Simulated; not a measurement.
## Converging the field response of a KCaF3 (001), CaF2 faces film

Which settings does the induced dipole of a KCaF3 (001), CaF2 faces film need, and which can be cut?

Main program and level: unnamed code; plane-wave DFT, PBE, built-in PAW, in the first sound run; inputs show where later runs differ.

### Step 1. Starting point

The cell holds 13 atoms: 3 Ca, 8 F and 2 K. Its edges and angles: a = 4.380 Å, b = 4.380 Å, c = 26.760 Å, α = 90.0°, β = 90.0°, γ = 90.0°. It derives from KCaF3 (perovskite KCaF3). Vacuum lies along c.

### Step 2. Run, setting first choice

The first choice: the default cutoff of 420 eV, a 6×6×1 mesh, 18 Å of vacuum, 0.1 V/Å and a tight threshold. Each later run changes one input against this one; other functionals and files bring their own cutoffs.

Contents of input.yaml:

```yaml
crystal:
  lattice:
    - [4.38, 0.0, 0.0]
    - [0.0, 4.38, 0.0]
    - [0.0, 0.0, 26.76]
  atoms:
    - { symbol: Ca, position: [0.5, 0.5, 0.33632287] }
    - { symbol: F, position: [0.0, 0.5, 0.33632287] }
    - { symbol: F, position: [0.5, 0.0, 0.33632287] }
    - { symbol: K, position: [0.0, 0.0, 0.418161435] }
    - { symbol: F, position: [0.5, 0.5, 0.418161435] }
    - { symbol: Ca, position: [0.5, 0.5, 0.5] }
    - { symbol: F, position: [0.0, 0.5, 0.5] }
    - { symbol: F, position: [0.5, 0.0, 0.5] }
    - { symbol: K, position: [0.0, 0.0, 0.581838565] }
    - { symbol: F, position: [0.5, 0.5, 0.581838565] }
    - { symbol: Ca, position: [0.5, 0.5, 0.66367713] }
    - { symbol: F, position: [0.0, 0.5, 0.66367713] }
    - { symbol: F, position: [0.5, 0.0, 0.66367713] }
kpoints:
  mp_grid: { grid: [6, 6, 1] }
hamiltonian:
  xc: pbe
scf:
  occupations: { method: fixed }
  convergence: { dr2_threshold: 1.0e-10 }
efield:
  axis: 3
  dipole_correction: true
  ramp_position: 0.97
  ramp_width: 0.06
  amplitude: 0.1
output:
  write_potential: true
  write_density: true
  volumetric_format: npy
```

Run with:

```sh
dft run input.yaml --threads 4 --pin off --max-ram 6144MiB --backend cpu --events-out ev --progress --plain --runs-dir out
```

Numbers of over 12 decimals in the logs are rounded to 6 here.

The log of the run:

```text
Engine: dft, x86_64-unknown-linux-gnu
Pseudopotentials: kind: paw
Pseudopotential: Ca, paw, valence charge 10, recommended cutoff 420 eV (normal), Ca.paw
Pseudopotential: F, paw, valence charge 7, recommended cutoff 420 eV (normal), F.paw
Pseudopotential: K, paw, valence charge 9, recommended cutoff 420 eV (normal), K.paw
Functional definition: PBE
  parameter kappa = 0.804
  parameter beta = 0.066725
  exchange = pbe_x(kappa = kappa, mu = beta*pi^2/3)
  correlation = pbe_c(beta = beta)
Crystal: 13 atoms, lattice volume = 513.375 Å³
Basis set: ecut = 420 eV, 10097 PW (Γ)
Bands: 65, of which v1, the nominal top of the filled ones, is band 52 counted from 1 (51 counted from 0)
Symmetry: 8 space group operations
k-points: 10 of 36
Non-local potential: Ca, projectors of the file, l = 0: 3, l = 1: 2, l = 2: 2
Non-local potential: F, projectors of the file, l = 0: 2, l = 1: 2, l = 2: 1
Non-local potential: K, projectors of the file, l = 0: 3, l = 1: 2, l = 2: 2
PAW form: soft (Blöchl's): semilocal exchange-correlation on the pseudo side does not see the compensation charge
PAW one-centre angular grid: Ca, 110 points (default); XC on 64 Gauss nodes
PAW one-centre angular grid: F, 110 points (default); XC on 64 Gauss nodes
PAW one-centre angular grid: K, 110 points (default); XC on 64 Gauss nodes
Initial density: superposition of atomic densities (neutral atoms: chi_scale 0, normalization atom, screened)
Initial wavefunctions: pseudopotential atomic-orbital guess
Functional: x = pbe(κ = 0.804, μ = 0.219515), c = pbe(β = 0.066725)
SCF iter   1: F=—  HF=-15024.528757 eV  |F-HF|=—  |Δ(HF+E_count)|=         —  Δρ=6.88e-2  dr2=2.61e1  ethr=3.10e-3  p=0.125 e·Å  D=4.42e-2 V/Å  ΔV_dip=-1.18 eV  dr2_dipole=2.60e-3  V_vac-E_F(+/−)=14.30/13.04 eV  ⟨swp⟩=7.6  Hψ=2612  notcnv=0  defer=99
efield: sawtooth ramp at fractional position 0.9700 (set: `efield.ramp_position`, or a place that a band, a saddle search or an elastic batch's reference lends), width 0.0600; the density the first Hamiltonian is built on has a dipole p = 0.125 e·Å; the dipole correction subtracts the counter field D = 4.42e-2 V/Å, which shifts the + side's vacuum level by -1.18 eV against the − side's; the planar-averaged density in the ramp window peaks in size at 7.8e-7 e/Å³
preconditioner: auto → Resta (q_TF=auto, 2.091 Å⁻¹)  ε∞=1.7  [insulator: Δε(μ)=8.762 eV  Ē_g=19.744 eV  n_scr=88 (ndim 8)  ℏωp=16.2 eV  f_vac=0.525  ε∞_Penn≈1.7  vacuum switching on, ρ_ref=2.8e-2 e/Å³]
SCF iter   2: F=—  HF=-15016.798955 eV  |F-HF|=—  |Δ(HF+E_count)|=    7.73e0  Δρ=3.84e-2  dr2=3.36e0  ethr=3.10e-3  p=0.082 e·Å  D=2.88e-2 V/Å  ΔV_dip=-0.77 eV  dr2_dipole=1.13e-4  V_vac-E_F(+/−)=8.68/7.01 eV  ⟨swp⟩=4.0  Hψ=1853  notcnv=0  defer=107  κ⁻¹=1.0e0(r=1)
SCF iter   3: F=—  HF=-15015.953613 eV  |F-HF|=—  |Δ(HF+E_count)|=   8.45e-1  Δρ=9.60e-3  dr2=6.49e-1  ethr=3.10e-3  p=0.075 e·Å  D=2.64e-2 V/Å  ΔV_dip=-0.71 eV  dr2_dipole=8.39e-5  V_vac-E_F(+/−)=8.69/6.95 eV  ⟨swp⟩=2.5  Hψ=1068  notcnv=0  defer=97  κ⁻¹=1.3e-2(r=2)
SCF iter   4: F=—  HF=-15015.796545 eV  |F-HF|=—  |Δ(HF+E_count)|=   1.57e-1  Δρ=2.09e-3  dr2=1.37e-2  ethr=6.24e-4  p=0.059 e·Å  D=2.07e-2 V/Å  ΔV_dip=-0.55 eV  dr2_dipole=2.16e-5  V_vac-E_F(+/−)=7.12/5.23 eV  ⟨swp⟩=3.5  Hψ=1071  notcnv=0  defer=107  κ⁻¹=4.0e-4(r=3)
SCF iter   5: F=—  HF=-15015.797293 eV  |F-HF|=—  |Δ(HF+E_count)|=   7.48e-4  Δρ=7.46e-4  dr2=1.59e-3  ethr=1.31e-5  p=0.064 e·Å  D=2.25e-2 V/Å  ΔV_dip=-0.60 eV  dr2_dipole=6.18e-9  V_vac-E_F(+/−)=7.26/5.42 eV  ⟨swp⟩=4.7  Hψ=1142  notcnv=0  defer=110  κ⁻¹=7.8e-5(r=4)
SCF iter   6: F=—  HF=-15015.797511 eV  |F-HF|=—  |Δ(HF+E_count)|=   2.18e-4  Δρ=2.85e-4  dr2=1.45e-4  ethr=1.53e-6  p=0.064 e·Å  D=2.26e-2 V/Å  ΔV_dip=-0.60 eV  dr2_dipole=6.44e-9  V_vac-E_F(+/−)=7.23/5.39 eV  ⟨swp⟩=2.2  Hψ=964  notcnv=0  defer=110  κ⁻¹=8.1e-6(r=5)
SCF iter   7: F=—  HF=-15015.797654 eV  |F-HF|=—  |Δ(HF+E_count)|=   1.43e-4  Δρ=9.53e-5  dr2=3.67e-5  ethr=1.39e-7  p=0.064 e·Å  D=2.25e-2 V/Å  ΔV_dip=-0.60 eV  dr2_dipole=3.15e-9  V_vac-E_F(+/−)=7.22/5.38 eV  ⟨swp⟩=2.3  Hψ=1083  notcnv=0  defer=110  κ⁻¹=6.3e-7(r=6)
SCF iter   8: F=—  HF=-15015.797647 eV  |F-HF|=—  |Δ(HF+E_count)|=   6.47e-6  Δρ=1.39e-5  dr2=4.09e-7  ethr=3.53e-8  p=0.064 e·Å  D=2.26e-2 V/Å  ΔV_dip=-0.60 eV  dr2_dipole=2.96e-10  V_vac-E_F(+/−)=7.23/5.39 eV  ⟨swp⟩=2.0  Hψ=821  notcnv=0  defer=110  κ⁻¹=4.1e-8(r=7)
SCF iter   9: F=—  HF=-15015.797521 eV  |F-HF|=—  |Δ(HF+E_count)|=   1.26e-4  Δρ=3.82e-6  dr2=3.80e-8  ethr=3.93e-10  p=0.064 e·Å  D=2.26e-2 V/Å  ΔV_dip=-0.60 eV  dr2_dipole=3.25e-11  V_vac-E_F(+/−)=7.23/5.39 eV  ⟨swp⟩=2.0  Hψ=1052  notcnv=0  defer=105  κ⁻¹=1.5e-9(r=8)
SCF iter  10: F=—  HF=-15015.797521 eV  |F-HF|=—  |Δ(HF+E_count)|=   3.03e-8  Δρ=1.49e-6  dr2=7.14e-9  ethr=3.65e-11  p=0.064 e·Å  D=2.26e-2 V/Å  ΔV_dip=-0.60 eV  dr2_dipole=2.76e-12  V_vac-E_F(+/−)=7.23/5.39 eV  ⟨swp⟩=2.5  Hψ=1038  notcnv=0  defer=105  κ⁻¹=4.7e-9(r=8)
SCF iter  11: F=—  HF=-15015.797521 eV  |F-HF|=—  |Δ(HF+E_count)|=   4.33e-9  Δρ=3.76e-7  dr2=3.92e-10  ethr=6.87e-12  p=0.064 e·Å  D=2.26e-2 V/Å  ΔV_dip=-0.60 eV  dr2_dipole=1.31e-13  V_vac-E_F(+/−)=7.23/5.39 eV  ⟨swp⟩=2.0  Hψ=1043  notcnv=0  defer=105  κ⁻¹=2.5e-9(r=8)
SCF iter  12: F=-15015.797521 eV  HF=-15015.797521 eV  |F-HF|=2.00e-11  |Δ(HF+E_count)|=  5.55e-10  Δρ=1.11e-7  dr2=4.07e-11  ethr=1.00e-12  p=0.064 e·Å  D=2.26e-2 V/Å  ΔV_dip=-0.60 eV  dr2_dipole=2.54e-14  V_vac-E_F(+/−)=7.23/5.39 eV  ⟨swp⟩=31.2  Hψ=4213  notcnv=0
the search or the solves at the SCF's close seem to have found levels that the self-consistency loop had missed (the run counts 1). By its estimate they hold under 1e-12 electrons; where the run keeps them, the occupations were computed again with them
SCF 1 converged in 12 iterations: F = -15015.797521 eV  dr2 = 4.07e-11
  greatest PAW one-centre occupation: 0.996 electrons in one spin orbital (limit 2), on the Ca atom at site 5 (counted from 0), in its partial waves of l = 0
WARN: The output density's exchange-correlation potential varies sharply where the density is thin. Do not read a vacuum level from v_tot or v_xc, or from such a field of the output density. On a cell that repeats whose density bears no net charge and no dipole along the vacuum's axis use v_es (v_loc + v_h of the components); under efield.dipole_correction with no amplitude use v_es + v_field, which holds any externa [...]
SCF converged after 12 iterations
Stability not checked: this state was not tested for a lower state beside it, because the mixer in use, unlike msr1, does not test its closes by its own steps (another_mixer; see scf.mixing.algorithm and scf.lower_state_search)
Free energy (F): -15015.797521 eV
Harris-Foulkes:  -15015.797521 eV  (|F-HF|=2.00e-11)
Internal energy: -15015.797521 eV  (E = F + TS)
E sigma→0 (E₀):  -15015.797521 eV
Fermi energy:    -2.810742 eV
Dipole field:    D = 0.022555 V/Å  (p = 0.063990 e·Å, saw-weighted, corrected)
Work function:   not extracted (applied field tilts the vacuum); planar V_es + V_field profile in the machine report
Levels:          The Fermi level and band energies are counted from a zero that moves with the ramp; work functions are not
--- Per-component energies (eV) ---
  E_band       = -1422.070608
  E_kinetic    = 3006.137570
  E_local      = -85424.482139  (includes V_loc(G=0)·N_el)
  E_nonlocal   = 802.995166
  E_hartree    = 41322.737289
  E_xc         = -1328.869187
  E_vxc        = -1672.245544  (∫ρ·V_xc dr)
  E_paw        = -5743.217029  (= ΣΔE_a)
  E_vpaw       = -779.962639  (= ΣTr[D̂ρ^β])
  E_aug_tail   = 0.016520  (compensation charges beyond the density's cutoff)
  E_efield     = -0.005677  (sawtooth field / dipole correction)
  E_vefield    = -0.004956  (∫n·V_field dr)
  E_ewald      = 32348.889966
  E_smearing   = -0.000000  (= −TS)
  E_closure    = -0.000000  (closes the sum)
  Σ components = -15015.797521   (vs F -15015.797521, Δ=0.00e0)
--- Band table (eV; the first three rows and the last of 10) ---
  k-point 0: bands = [... 48 lower, -3.5157, -3.3565, -3.1018, -3.1018, 2.3033, 3.0141, 3.2786, 3.7915, ... 9 higher]
  k-point 1: bands = [... 48 lower, -3.5469, -3.3596, -3.2637, -3.1583, 2.5261, 3.2569, 3.5125, 4.0748, ... 9 higher]
  k-point 2: bands = [... 48 lower, -3.5060, -3.4233, -3.3414, -3.2812, 3.1479, 3.8941, 4.1748, 4.8427, ... 9 higher]
  k-point 9: bands = [... 48 lower, -3.3404, -3.3404, -3.2302, -2.8107, 4.9504, 5.5557, 5.7635, 5.7635, ... 9 higher]
```

Elapsed: 10 s, on 4 threads of Intel Xeon Platinum 8259CL at 2.50GHz (Skylake/Cascade Lake), shared host; peak memory 1.1 GiB.

This step gave:

```
gap on the k-mesh                       : 5.114 eV
dipole along the normal                 : 0.06399 e·Å
equivalent conductor thickness p/(ε₀AE) : 6.036 Å
```

Running mean over 4.38 Å of the planar mean, with the applied field; the ramp of the sawtooth is left out. Electron's electrostatic potential energy less the highest filled level against z:

```tsv
z (Å)	electron's electrostatic potential energy less the highest filled level (eV)
3.5	5.66
4.0	5.71
4.5	5.76
5.0	5.80
5.5	5.84
6.0	5.79
6.5	5.24
7.0	3.96
7.5	3.14
8.0	2.95
8.5	2.65
9.0	1.81
9.5	0.964
10.0	0.678
10.5	0.602
11.0	0.569
11.5	0.563
12.0	0.570
12.5	0.584
13.0	0.603
13.5	0.626
14.0	0.653
14.5	0.685
15.0	0.721
15.5	0.767
16.0	0.832
16.5	0.928
17.0	1.11
17.5	1.71
18.0	2.72
18.5	3.36
19.0	3.60
19.5	4.07
20.0	5.34
20.5	6.46
21.0	6.76
21.5	6.84
22.0	6.90
22.5	6.95
23.0	7.00
23.5	7.05
```

The dipole corresponds to a conductor 6.036 Å thick.

### Step 3. Run, box 26.8 Å

input.yaml, as its differences from that of step 2:

```diff
@@ -32,2 +32,4 @@
   amplitude: 0.1
+basis:
+  ecutwfc: "250 eV"
 output:
```

The log of the run:

```text
Warning: basis.ecutwfc = 250 eV is below the records' recommended 420 eV, and the density's cutoff is lower with it unless basis.ecutrho_ratio is high enough to keep the records' density cutoff: compare with a run at a higher cutoff
[...]
k-point 0: bands = [... 48 lower, -3.5365, -3.4464, -3.1218, -3.1218, 2.1738, 2.9274, 2.9714, 3.6924, ... 9 higher]
  k-point 1: bands = [... 48 lower, -3.6206, -3.4444, -3.3141, -3.2192, 2.3958, 3.1728, 3.1988, 3.9854, ... 9 higher]
  k-point 2: bands = [... 48 lower, -3.5837, -3.5013, -3.3965, -3.3671, 3.0244, 3.8077, 3.8603, 4.7703, ... 9 higher]
  k-point 9: bands = [... 48 lower, -3.3715, -3.3715, -3.2184, -2.7948, 4.9112, 5.5291, 5.7285, 5.7285, ... 9 higher]
[key lines of the parts left out:]
SCF converged after 12 iterations
Free energy (F): -14991.537778 eV
Fermi energy:    -2.794769 eV
Dipole field:    D = 0.022354 V/Å  (p = 0.063419 e·Å, saw-weighted, corrected)
```

It took 5 s on 4 threads; peak memory 0.68 GiB; 19 s of CPU time.

The dipole corresponds to a conductor 5.982 Å thick, -0.89 % from the first choice, at 0.47 times its CPU time.

### Step 4. Run, box 26.8 Å (run 2)

input.yaml, as its differences from that of step 3:

```diff
@@ -33,3 +33,3 @@
 basis:
-  ecutwfc: "250 eV"
+  ecutwfc: "330 eV"
 output:
```

The log of the run:

```text
[...]
Crystal: 13 atoms, lattice volume = 513.375 Å³
Basis set: ecut = 330 eV, 7055 PW (Γ)
Bands: 65, of which v1, the nominal top of the filled ones, is band 52 counted from 1 (51 counted from 0)
Symmetry: 8 space group operations
k-points: 10 of 36
[...]
k-point 0: bands = [... 48 lower, -3.5386, -3.3717, -3.1250, -3.1250, 2.2787, 3.0012, 3.1747, 3.7660, ... 9 higher]
  k-point 1: bands = [... 48 lower, -3.5663, -3.3742, -3.2818, -3.1830, 2.5010, 3.2439, 3.4054, 4.0523, ... 9 higher]
  k-point 2: bands = [... 48 lower, -3.5191, -3.4366, -3.3569, -3.3018, 3.1242, 3.8810, 4.0642, 4.8256, ... 9 higher]
  k-point 9: bands = [... 48 lower, -3.3546, -3.3546, -3.2447, -2.8247, 4.9438, 5.5509, 5.7556, 5.7556, ... 9 higher]
[key lines of the parts left out:]
SCF converged after 12 iterations
Free energy (F): -15013.920653 eV
Fermi energy:    -2.824679 eV
Dipole field:    D = 0.022527 V/Å  (p = 0.063912 e·Å, saw-weighted, corrected)
```

Wall time 8.1 s (4 threads); peak memory 0.87 GiB.

The dipole corresponds to a conductor 6.028 Å thick, -0.12 % from the first choice, at 0.76 times its CPU time.

### Step 5. Run, box 26.8 Å (run 3)

input.yaml, as its differences from that of step 4:

```diff
@@ -33,3 +33,3 @@
 basis:
-  ecutwfc: "330 eV"
+  ecutwfc: "600 eV"
 output:
```

The log of the run:

```text
[...]
Crystal: 13 atoms, lattice volume = 513.375 Å³
Basis set: ecut = 600 eV, 17171 PW (Γ)
Bands: 65, of which v1, the nominal top of the filled ones, is band 52 counted from 1 (51 counted from 0)
Symmetry: 8 space group operations
k-points: 10 of 36
[...]
k-point 0: bands = [... 48 lower, -3.5157, -3.3561, -3.1017, -3.1017, 2.3042, 3.0142, 3.2948, 3.7951, ... 9 higher]
  k-point 1: bands = [... 48 lower, -3.5471, -3.3591, -3.2635, -3.1583, 2.5271, 3.2569, 3.5295, 4.0776, ... 9 higher]
  k-point 2: bands = [... 48 lower, -3.5055, -3.4230, -3.3409, -3.2813, 3.1488, 3.8942, 4.1926, 4.8446, ... 9 higher]
  k-point 9: bands = [... 48 lower, -3.3398, -3.3398, -3.2299, -2.8104, 4.9508, 5.5560, 5.7636, 5.7636, ... 9 higher]
[key lines of the parts left out:]
SCF converged after 12 iterations
Free energy (F): -15015.842048 eV
Fermi energy:    -2.810394 eV
Dipole field:    D = 0.022556 V/Å  (p = 0.063995 e·Å, saw-weighted, corrected)
```

Run time: 19 s. Hardware: 4 threads; peak memory 1.7 GiB; 72 s of CPU time.

The dipole corresponds to a conductor 6.036 Å thick, +0.01 % from the first choice, at 1.8 times its CPU time.

### Step 6. Single point, box 26.8 Å

input.yaml, as its differences from that of step 5:

```diff
@@ -20,3 +20,3 @@
 kpoints:
-  mp_grid: { grid: [6, 6, 1] }
+  mp_grid: { grid: [1, 1, 1] }
 hamiltonian:
@@ -32,4 +32,2 @@
   amplitude: 0.1
-basis:
-  ecutwfc: "600 eV"
 output:
```

The log of the run:

```text
[...]
Crystal: 13 atoms, lattice volume = 513.375 Å³
Basis set: ecut = 420 eV, 10097 PW (Γ)
Bands: 65, of which v1, the nominal top of the filled ones, is band 52 counted from 1 (51 counted from 0)
Symmetry: 8 space group operations
k-points: 1
[...]
Internal energy: -15007.808030 eV  (E = F + TS)
E sigma→0 (E₀):  -15007.808030 eV
Fermi energy:    -2.577794 eV
Dipole field:    D = 0.024548 V/Å  (p = 0.069645 e·Å, saw-weighted, corrected)
Work function:   not extracted (applied field tilts the vacuum); planar V_es + V_field profile in the machine report
[...]
--- Band table (eV) ---
  k-point 0: bands = [... 48 lower, -2.9650, -2.8695, -2.5778, -2.5778, 2.2791, 2.9564, 3.3206, 3.8348, ... 9 higher]
[key lines of the parts left out:]
SCF converged after 12 iterations
Free energy (F): -15007.808030 eV
```

Wall time 1.5 s (4 threads); peak memory 0.5 GiB; 4.5 s of CPU time.

The dipole corresponds to a conductor 6.569 Å thick, +8.84 % from the first choice, at 0.11 times its CPU time.

### Step 7. Run, box 26.8 Å (run 4)

input.yaml, as its differences from that of step 6:

```diff
@@ -20,3 +20,3 @@
 kpoints:
-  mp_grid: { grid: [1, 1, 1] }
+  mp_grid: { grid: [2, 2, 1] }
 hamiltonian:
```

The log of the run:

```text
[...]
Crystal: 13 atoms, lattice volume = 513.375 Å³
Basis set: ecut = 420 eV, 10097 PW (Γ)
Bands: 65, of which v1, the nominal top of the filled ones, is band 52 counted from 1 (51 counted from 0)
Symmetry: 8 space group operations
k-points: 3 of 4
[...]
--- Band table (eV) ---
  k-point 0: bands = [... 48 lower, -3.4946, -3.3372, -3.0804, -3.0804, 2.3032, 3.0132, 3.2796, 3.7933, ... 9 higher]
  k-point 1: bands = [... 48 lower, -3.4601, -3.4572, -3.3387, -3.3177, 3.8755, 4.4401, 4.5772, 5.2052, ... 9 higher]
  k-point 2: bands = [... 48 lower, -3.3297, -3.3297, -3.2084, -2.7897, 4.9426, 5.5462, 5.7558, 5.7558, ... 9 higher]
[key lines of the parts left out:]
SCF converged after 12 iterations
Free energy (F): -15015.646251 eV
Fermi energy:    -2.789658 eV
Dipole field:    D = 0.022597 V/Å  (p = 0.064110 e·Å, saw-weighted, corrected)
```

Wall time 2.9 s (4 threads); peak memory 0.81 GiB.

The dipole corresponds to a conductor 6.047 Å thick, +0.19 % from the first choice, at 0.26 times its CPU time.

### Step 8. Single point, box 26.8 Å (run 2)

input.yaml, as its differences from that of step 7:

```diff
@@ -20,3 +20,3 @@
 kpoints:
-  mp_grid: { grid: [2, 2, 1] }
+  mp_grid: { grid: [3, 3, 1] }
 hamiltonian:
```

The log of the run:

```text
[...]
Crystal: 13 atoms, lattice volume = 513.375 Å³
Basis set: ecut = 420 eV, 10097 PW (Γ)
Bands: 65, of which v1, the nominal top of the filled ones, is band 52 counted from 1 (51 counted from 0)
Symmetry: 8 space group operations
k-points: 3 of 9
[...]
--- Band table (eV) ---
  k-point 0: bands = [... 48 lower, -3.5141, -3.3550, -3.1001, -3.1001, 2.3033, 3.0141, 3.2785, 3.7916, ... 9 higher]
  k-point 1: bands = [... 48 lower, -3.5048, -3.4219, -3.3403, -3.2796, 3.1479, 3.8941, 4.1746, 4.8428, ... 9 higher]
  k-point 2: bands = [... 48 lower, -3.4090, -3.3671, -3.3471, -2.9468, 3.9218, 4.6475, 5.0096, 5.6233, ... 9 higher]
[key lines of the parts left out:]
SCF converged after 12 iterations
Free energy (F): -15015.789913 eV
Fermi energy:    -2.946823 eV
Dipole field:    D = 0.022556 V/Å  (p = 0.063993 e·Å, saw-weighted, corrected)
```

Wall time 4.1 s (4 threads); peak memory 0.79 GiB; 15 s of CPU time.

The dipole corresponds to a conductor 6.036 Å thick, +0.00 % from the first choice, at 0.37 times its CPU time.

### Step 9. Run, box 26.8 Å (run 5)

input.yaml, as its differences from that of step 8:

```diff
@@ -20,3 +20,3 @@
 kpoints:
-  mp_grid: { grid: [3, 3, 1] }
+  mp_grid: { grid: [12, 12, 1] }
 hamiltonian:
```

The log of the run:

```text
[...]
Crystal: 13 atoms, lattice volume = 513.375 Å³
Basis set: ecut = 420 eV, 10097 PW (Γ)
Bands: 65, of which v1, the nominal top of the filled ones, is band 52 counted from 1 (51 counted from 0)
Symmetry: 8 space group operations
k-points: 28 of 144
[...]
k-point 0: bands = [... 48 lower, -3.5157, -3.3565, -3.1018, -3.1018, 2.3033, 3.0141, 3.2786, 3.7915, ... 9 higher]
  k-point 1: bands = [... 48 lower, -3.5278, -3.3573, -3.1540, -3.1167, 2.3600, 3.0769, 3.3378, 3.8631, ... 9 higher]
  k-point 2: bands = [... 48 lower, -3.5469, -3.3596, -3.2637, -3.1583, 2.5261, 3.2569, 3.5124, 4.0747, ... 9 higher]
  k-point 27: bands = [... 48 lower, -3.3404, -3.3404, -3.2302, -2.8108, 4.9504, 5.5557, 5.7635, 5.7635, ... 9 higher]
[key lines of the parts left out:]
SCF converged after 12 iterations
Free energy (F): -15015.797519 eV
Fermi energy:    -2.810751 eV
Dipole field:    D = 0.022555 V/Å  (p = 0.063990 e·Å, saw-weighted, corrected)
```

The job ended after 30 s (4 threads; peak memory 1.6 GiB; 2 min of CPU time).

The dipole corresponds to a conductor 6.036 Å thick, +0.00 % from the first choice, at 3.0 times its CPU time.

[end of part 1 of 3]

[Logs are printed without paths, hosts, clocks, repeated set-up lines and the standing remarks that a program may print on its own settings, such as how far it seeks lower states.]

[Hosts, paths, dates, database ids (printed as entryN), source tags and the programs' standing remarks are cut or masked in the printed files.]

[Maps of the electrostatic potential energy from the program leave out the sawtooth potential of an applied field or a dipole correction, so their vacuum need not be flat; planar profiles and work functions include it.]
